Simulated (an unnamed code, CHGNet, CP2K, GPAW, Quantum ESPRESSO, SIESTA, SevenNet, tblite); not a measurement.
**Running generalised stacking fault on (111) (glide set) of a Ge-Sn solid solution (48 atoms) with SIESTA**

Aim: run generalised stacking fault on (111) (glide set) of a Ge-Sn solid solution (48 atoms) in SIESTA and see how near its forces come to a plane-wave reference.

Method: the method is named at each step, in SIESTA 5.4.2.

## 1. The structure

The cell holds 48 atoms: 34 Ge and 14 Sn. Its edges and angles: a = 8.334 Å, b = 7.218 Å, c = 20.806 Å, α = 90.0°, β = 80.4°, γ = 90.0°. Diamond-structure Ge lattice (a = 5.8932 Å, the value set for the mixture), cell with z along [111], 2 x 1 x 2 periods; the third cell vector is tilted by 0.833 of 1/2[1-10] and lengthened by 0.1 Å, so the cell holds one fault (glide set); displaced by a Gaussian of 0.01 Å; 14 of 48 Ge sites given to Sn at random (lattice constant by Vegard's rule between Ge and Sn). Then every atom was moved at random, 0.05 Å r.m.s. a Cartesian component. The structure's axis is c.

The yardstick, on the same geometry:

| Item | Value |
| --- | --- |
| method | Kohn-Sham DFT, PBE, PAW, plane waves (unnamed code); cutoff 420 eV, Γ point, fermi-dirac smearing of 0.05 eV; PAW set soft_2 |
| r.m.s. force component | 2.273 eV/Å |
| longest force | 12.79 eV/Å |
| pressure | 10.2 GPa |
| SCF cycles | 11 |
| time | 28 s on 4 threads of Arm Neoverse V1, shared host |
| CPU time | 1.7 min |

## 2. PBE, TZP, shift 0.01 Ry, mesh 300 Ry

Method: Kohn-Sham DFT, PBE, PseudoDojo 0.4.1 norm-conserving pseudopotentials (converted to PSML), numerical atomic orbitals (TZP), diagonalisation.

The .psml files are PseudoDojo norm-conserving potentials that we converted to this format, checked against plane waves on the same files for H, C, O, Si, Ge and Ca alone.

The input, input.fdf:

```
SystemLabel cell
NumberOfAtoms 48
NumberOfSpecies 2
%block ChemicalSpeciesLabel
  1 32 Ge
  2 50 Sn
%endblock ChemicalSpeciesLabel
LatticeConstant 1.0 Ang
%block LatticeVectors
  8.33424 0.00000 0.00000
  0.00000 7.21767 0.00000
  3.47263 0.00000 20.51464
%endblock LatticeVectors
PAO.BasisSize TZP
PAO.EnergyShift 0.01 Ry
XC.Functional GGA
XC.Authors PBE
MeshCutoff 300 Ry
%block kgrid_Monkhorst_Pack
  1 0 0 0.0
  0 1 0 0.0
  0 0 1 0.0
%endblock kgrid_Monkhorst_Pack
SolutionMethod diagon
OccupationFunction FD
ElectronicTemperature 580 K
SCF.Mixer.Method Pulay
SCF.Mixer.Weight 0.05
SCF.Mixer.History 8
SCF.Mix Hamiltonian
MaxSCFIterations 300
SCF.DM.Tolerance 1e-04
SCF.H.Tolerance 1.0e-3 eV
WriteForces T
Write.HirshfeldPop T
Write.VoronoiPop T
Write.DM F
Write.H F
XML.Write F
AtomicCoordinatesFormat Fractional
%block AtomicCoordinatesAndAtomicSpecies
  0.73381 0.49928 0.02405 1
  0.68855 0.50612 0.14522 2
  0.68236 0.83271 0.19011 2
  0.63211 0.82591 0.30803 1
  0.22693 0.50378 0.02107 2
  0.20124 0.50117 0.14562 1
  0.16846 0.82764 0.18220 1
  0.12496 0.85198 0.31259 1
  0.49122 0.00574 0.01817 1
  0.42704 0.98962 0.14903 1
  0.42291 0.32992 0.18758 2
  0.38120 0.32472 0.30938 1
  0.33616 0.66377 0.35208 2
  0.30267 0.66681 0.47564 2
  0.59527 0.17472 0.35341 1
  0.54951 0.17088 0.47500 1
  0.53019 0.49509 0.51905 1
  0.48521 0.50309 0.64501 1
  0.46098 0.84752 0.68778 1
  0.40373 0.81573 0.81137 1
  0.99226 0.00365 0.02221 1
  0.94327 0.98983 0.14394 2
  0.92274 0.33447 0.18577 1
  0.87886 0.33899 0.31022 1
  0.85339 0.65954 0.35356 1
  0.80227 0.66727 0.47523 1
  0.10276 0.16110 0.34888 2
  0.05177 0.15495 0.47554 1
  0.03876 0.50125 0.51411 1
  0.97841 0.50043 0.64028 1
  0.96529 0.82939 0.68458 1
  0.90665 0.83746 0.81053 1
  0.28436 0.99334 0.51749 1
  0.23579 0.00525 0.64156 1
  0.21540 0.34059 0.68790 1
  0.16191 0.34191 0.80860 1
  0.14498 0.66998 0.84756 1
  0.08540 0.67994 0.97515 1
  0.40105 0.16384 0.84731 2
  0.33672 0.16281 0.97294 2
  0.78719 0.99796 0.51828 2
  0.73576 0.98871 0.64378 2
  0.71602 0.33765 0.68300 2
  0.66591 0.33267 0.80470 1
  0.64390 0.66462 0.84492 2
  0.58911 0.66740 0.97509 1
  0.88735 0.17826 0.85377 1
  0.84341 0.17054 0.97057 1
%endblock AtomicCoordinatesAndAtomicSpecies
```

Command:

```bash
> OMP_NUM_THREADS=1 mpirun -np 2 siesta < input.fdf > output.txt
```

The log of the run:

```text
Version         : 5.4.2
reinit: System Name:
reinit: System Label: cell
initatom: Reading input for the pseudopotentials and atomic orbitals ----------
Species number:   1 Atomic number:   32 Label: Ge
Species number:   2 Atomic number:   50 Label: Sn
Ground state valence configuration (from tables):   4s02  4p02  4d00  4f00
Ground state valence configuration (from tables):   5s02  5p02  5d00  4f00
---- Processing specs for species: Ge
GGA--PBE XC_GGA_X_PBE--XC_GGA_C_PBE pb
Semicore shell(s) with 10 electrons included in the valence for Ge
---- Processing specs for species: Sn
GGA--PBE XC_GGA_X_PBE--XC_GGA_C_PBE pb
Semicore shell(s) with 10 electrons included in the valence for Sn
Semicore shell(s): 3d
Fallback to non-perturbative polarization scheme for Ge
Please see the manual if this is not desired in principle
Semicore shell(s): 4d
Fallback to non-perturbative polarization scheme for Sn
Please see the manual if this is not desired in principle
Ge pseudopotential only contains V_ls up to l=2 -- lmxkb reset.
Sn pseudopotential only contains V_ls up to l=2 -- lmxkb reset.
Using PAO.SplitTailNorm
%block ChemicalSpeciesLabel
    1   32 Ge                      # Species index, atomic number, species label
    2   50 Sn                      # Species index, atomic number, species label
%endblock ChemicalSpeciesLabel
%block PAO.Basis                 # Define Basis set
Ge                    4                    # Species label, number of l-shells
 n=4   0   3                         # n, l, Nzeta
   5.264      3.748      4.214
   1.000      1.000      1.000
 n=4   1   3                         # n, l, Nzeta
   6.996      5.083      5.681
   1.000      1.000      1.000
 n=3   2   1                         # n, l, Nzeta
   2.782
   1.000
 n=4   2   1                         # n, l, Nzeta
   6.996
   1.000
Sn                    4                    # Species label, number of l-shells
 n=5   0   3                         # n, l, Nzeta
   5.669      4.110      4.589
   1.000      1.000      1.000
 n=5   1   3                         # n, l, Nzeta
   7.445      5.490      6.099
   1.000      1.000      1.000
 n=4   2   1                         # n, l, Nzeta
   3.320
   1.000
 n=5   2   1                         # n, l, Nzeta
   7.445
   1.000
%endblock PAO.Basis
coor:   Atomic-coordinates input format  =     Fractional
siesta: System type = bulk
initatomlists: Number of atoms, orbitals, and projectors:     48  1056   864
siesta: ******************** Simulation parameters ****************************
Total number of electrons:   672.000000
Total ionic charge:   672.000000
 Kpoints in:            1 . Kpoints trimmed:            1
siesta: k-grid: Number of k-points = 1
siesta: k-points from Monkhorst-Pack grid
siesta: k-cutoff (effective) =     3.609 Ang
siesta: k-point supercell and displacements
siesta: k-grid:     1     0     0      0.000
siesta: k-grid:     0     1     0      0.000
siesta: k-grid:     0     0     1      0.000
                     ====================================
                        Single-point calculation
                     ====================================
outcell: Unit cell vectors (Ang):
        8.334240    0.000000    0.000000
        0.000000    7.217670    0.000000
        3.472630    0.000000   20.514640
outcell: Cell vector modules (Ang)   :    8.334240    7.217670   20.806480
outcell: Cell angles (23,13,12) (deg):     90.0000     80.3923     90.0000
outcell: Cell volume (Ang**3)        :   1234.0334
Gamma-point calculation with interaction between periodic images
Gamma-point calculation with interaction between periodic images
Some features might not work optimally:
Some features might not work optimally:
e.g. DM initialization from atomic data
e.g. DM initialization from atomic data
new_DM -- step:     1
Initializing Density Matrix...
Attempting to read DM from file... Failed...
DM filled with atomic data:
InitMesh: MESH = 90 x 80 x 216 = 1555200
InitMesh: Mesh cutoff (required, used) =   300.000   306.395 Ry
stepf: Fermi-Dirac step function
        iscf     Eharris(eV)        E_KS(eV)     FreeEng(eV)     dDmax    Ef(eV) dHmax(eV)
   scf:    1  -112555.816646  -112575.840750  -112576.059968  1.253543 -3.342742  6.480357
   scf:    2  -112576.628108  -112577.163895  -112577.375126  0.031470 -3.338236  5.091823
   scf:    3  -112578.188227  -112577.865478  -112578.084750  0.016730 -3.349050  3.702530
   scf:    4  -112579.304005  -112578.635949  -112578.856993  0.021015 -3.362557  3.191765
   scf:    5  -112580.671154  -112579.835483  -112580.072263  0.053111 -3.397175  1.735266
   scf:    6  -112580.491365  -112580.288825  -112580.526158  0.052406 -3.446835  1.271428
[...]
scf:   20  -112580.520934  -112580.520901  -112580.764503  0.000283 -3.465830  0.001587
   scf:   21  -112580.520903  -112580.520902  -112580.764503  0.000005 -3.465819  0.001438
   scf:   22  -112580.520915  -112580.520909  -112580.764504  0.000028 -3.465778  0.000727
SCF Convergence by DM+H criterion
max |DM_out - DM_in|         :     0.0000282148
max |H_out - H_in|      (eV) :     0.0007268719
SCF cycle converged after 22 iterations
Using DM_out to compute the final energy and forces
siesta: E_KS(eV) =          -112580.5209
siesta: E_KS - E_eggbox =   -112580.5209
siesta: Atomic forces (eV/Ang):
     1    4.672959   -3.615032    1.023358
     2    1.364310   -1.167080   -0.868362
     3   -3.227128    0.843278    0.256352
     4   -0.192296    0.871702    2.492332
     5    8.005064   -6.190585    4.842525
     6   -1.706410    0.626845    0.015036
[...]
46   -4.589580    3.708378   -2.490854
    47    0.466556   -0.303559   -0.928763
    48   -4.295120    2.832510   -1.251682
----------------------------------------
   Tot    0.007246    0.006708    0.002822
----------------------------------------
   Max    9.711757
   Res    2.443192    sqrt( Sum f_i^2 / 3N )
----------------------------------------
   Max    9.711757    constrained
Stress tensor Voigt[x,y,z,yz,xz,xy] (kbar):     -181.58      -56.30      -82.38       35.70      -31.34       44.43
(Free)E + p*V (eV/cell)  -112498.5422
Target enthalpy (eV/cell)  -112580.7645
siesta: Program's energy decomposition (eV):
siesta: Ebs     =    -14825.292857
siesta: Eions   =    115535.864125
siesta: Ena     =      3315.249408
siesta: Ekin    =     79978.047569
siesta: Enl     =    -52013.456398
siesta: DEna    =       281.671198
siesta: DUscf   =         9.120283
siesta: Ex      =    -27072.983941
siesta: Ec      =     -1542.304903
siesta: Exc     =    -28615.288844
siesta: Eharris =   -112580.520915
siesta: Etot    =   -112580.520909
siesta: FreeEng =   -112580.764504
siesta: Final energy (eV):
siesta:  Band Struct. =  -14825.292857
siesta:       Kinetic =   79978.047569
siesta:       Hartree =   34591.413610
siesta:         Exch. =  -27072.983941
siesta:         Corr. =   -1542.304903
siesta:   Exch.-corr. =  -28615.288844
siesta:  Ion-electron = -145690.199195
siesta:       Ion-ion =  -52844.494048
siesta:         Total = -112580.520909
siesta:         Fermi =      -3.465778
siesta: Stress tensor (static) (eV/Ang**3):
siesta:    -0.113333    0.027730   -0.019559
siesta:     0.027730   -0.035139    0.022283
siesta:    -0.019559    0.022283   -0.051415
siesta: Cell volume =       1234.033429 Ang**3
siesta: Pressure (static):
siesta:                Solid            Molecule  Units
siesta:           0.00072568          0.00147592  Ry/Bohr**3
siesta:           0.06662889          0.13551318  eV/Ang**3
siesta:         106.75124633        217.11604343  kBar
    Orbital volume contribution        =          51.485763 eV
    (Free)E + p_basis*V_orbitals       =     -112529.278741 eV
    (Free)Eharris+ p_basis*V_orbitals  =     -112529.278747 eV
Hirshfeld Atomic Populations:
Atom #   charge [q] valence [e]  Species
     1    -0.023953   14.023953  Ge
     2     0.045655   13.954345  Sn
     3     0.051741   13.948259  Sn
     4    -0.051615   14.051615  Ge
     5     0.061802   13.938198  Sn
     6    -0.032166   14.032166  Ge
     7    -0.011249   14.011249  Ge
     8    -0.052533   14.052533  Ge
     9    -0.056016   14.056016  Ge
[...]
11     0.070426   13.929574  Sn
[...]
13     0.062717   13.937283  Sn
    14     0.066140   13.933860  Sn
[...]
--------------------
 Total     0.000048
Voronoi Atomic Populations:
Atom #   charge [q] valence [e]  Species
[...]
42     0.049362   13.950638  Sn
    43     0.095192   13.904808  Sn
[...]
45     0.120972   13.879028  Sn
    46    -0.048241   14.048241  Ge
    47     0.001142   13.998858  Ge
    48     0.007671   13.992329  Ge
--------------------
 Total     0.000047
```

Banners, paths, timers and routine set-up lines are dropped from the logs unmarked, and long logs keep their key lines alone; longer cuts are marked.

Against the reference:

* r.m.s. force component: 2.443 eV/Å
* r.m.s. difference of force components: 188.6 meV/Å
* longest difference of force vectors: 971.2 meV/Å
* force difference over r.m.s. force: 8.296 %
* slope of forces against the reference's: 1.074
* correlation of force components: 0.9994
* pressure: 10.68 GPa
* pressure difference: 0.4754 GPa

Length of the force difference by element (eV/Å):

```
element  atoms  mean  most
     Ge     34  0.20  0.97
     Sn     14  0.22  0.96
```

The surroundings of Ge9, which has 3 bonded neighbours where the commonest count for Ge is 4, nearest first, numbered as they follow in the input and with coordinates relative to it.

```
atom      x      y      z  distance (Å)  bonds  Hirshfeld charge (e)     Fx     Fy  Fz (eV/Å)
 Ge9   0.00   0.00   0.00          0.00      3                 -0.06   9.71  -7.35       6.40
Sn40  -1.44   1.13  -0.93          2.06      3                  0.04  -9.02   5.96      -3.49
Ge46   0.67  -2.44  -0.88          2.68      3                 -0.03  -4.59   3.71      -2.49
Ge10  -0.08  -0.12   2.68          2.69      4                 -0.04   0.59  -0.18      -1.44
Ge48   2.77   1.19  -0.98          3.17      3                  0.00  -4.30   2.83      -1.25
Sn39  -1.34   1.14  -3.51          3.92      4                  0.06  -0.55  -0.31      -1.50
 Ge1   2.04   3.56   0.12          4.11      3                 -0.02   4.67  -3.62       1.02
Ge21  -4.14  -0.02   0.08          4.15      3                 -0.03   3.71  -2.78       0.67
 Ge7  -2.12  -1.29   3.37          4.18      4                 -0.01   1.20  -1.10       1.73
```

Forces lie 8.3 % from the reference's.

## 3. Results

```yaml
force_difference_from_the_reference: SIESTA PBE, TZP, shift 0.01 Ry, mesh 300 Ry, 8.3 %
```

The PBE run in local orbitals differs by 8.3 % (SIESTA PBE, TZP, shift 0.01 Ry, mesh 300 Ry); basis, grid and potentials can all enter. The reference's stress is far from hydrostatic: its diagonal is 18.2, 4.7, 7.7 GPa, compression counted positive. The host structure and its lattice constant were typed by rule, without a check against the phase diagram. The reference's pressure of 10 GPa belongs to a cell and atoms that aren't relaxed at this level. The electronic-structure runs sample only Γ, in a cell whose shortest periodic width is 7 Å, which is coarse for a cell with partly filled levels.

[Also dropped from logs without a mark: logging warnings of Python, and SIESTA's first energy breakdown and zero terms.]

[Logs are printed without paths, hosts, clocks, repeated set-up lines and the standing remarks that a program may print on its own settings, such as how far it seeks lower states.]

[Hosts, paths, dates, database ids (printed as entryN), source tags and the programs' standing remarks are cut or masked in the printed files.]

[This study's Quantum ESPRESSO runs used version 7.5.]
